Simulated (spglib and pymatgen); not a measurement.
# Sr(GaAu)₂: a form to analyse

A powder of Sr(GaAu)₂ is tetragonal.

Simulated powder pattern, Cu Kα, λ = 1.54184 Å (kinematic, ideal powder, no thermal factors, no anomalous dispersion; the 18 strongest lines at most, above 1 %, up to 2θ = 90°):

```json
[
 {"2θ (°)": "16.92", "I/Imax (%)": "27"},
 {"2θ (°)": "21.41", "I/Imax (%)": "24"},
 {"2θ (°)": "25.49", "I/Imax (%)": "17"},
 {"2θ (°)": "26.03", "I/Imax (%)": "20"},
 {"2θ (°)": "29.22", "I/Imax (%)": "43"},
 {"2θ (°)": "32.39", "I/Imax (%)": "56"},
 {"2θ (°)": "32.82", "I/Imax (%)": "100"},
 {"2θ (°)": "39.90", "I/Imax (%)": "86"},
 {"2θ (°)": "44.72", "I/Imax (%)": "65"},
 {"2θ (°)": "47.83", "I/Imax (%)": "22"},
 {"2θ (°)": "47.94", "I/Imax (%)": "13"},
 {"2θ (°)": "52.29", "I/Imax (%)": "29"},
 {"2θ (°)": "57.69", "I/Imax (%)": "29"},
 {"2θ (°)": "60.38", "I/Imax (%)": "14"},
 {"2θ (°)": "63.99", "I/Imax (%)": "19"},
 {"2θ (°)": "67.99", "I/Imax (%)": "24"},
 {"2θ (°)": "75.82", "I/Imax (%)": "28"},
 {"2θ (°)": "85.70", "I/Imax (%)": "20"}
]
```

Question: Index the lines and give the lattice centring and cell parameters.

Answer: Centring P, a = b = 4.519 Å, c = 10.483 Å, α = β = γ = 90.00°. Lines: 16.92° (002), 21.41° (101), 25.49° (003), 26.03° (102), 29.22° (111), 32.39° (103), 32.82° (112), 39.90° (200), 44.72° (114), 47.83° (105), 47.94° (203), 52.29° (213), 57.69° (220), 60.38° (116), 63.99° (215), 67.99° (312), 75.82° (314), 85.70° (208). The structure behind the pattern has space group P4/nmm, origin choice 1 (No. 129); the lines alone need not fix it.

Coordinates from mp-12780 of the Materials Project (computed, not measured). Worked out with spglib and pymatgen to 0.01 Å.
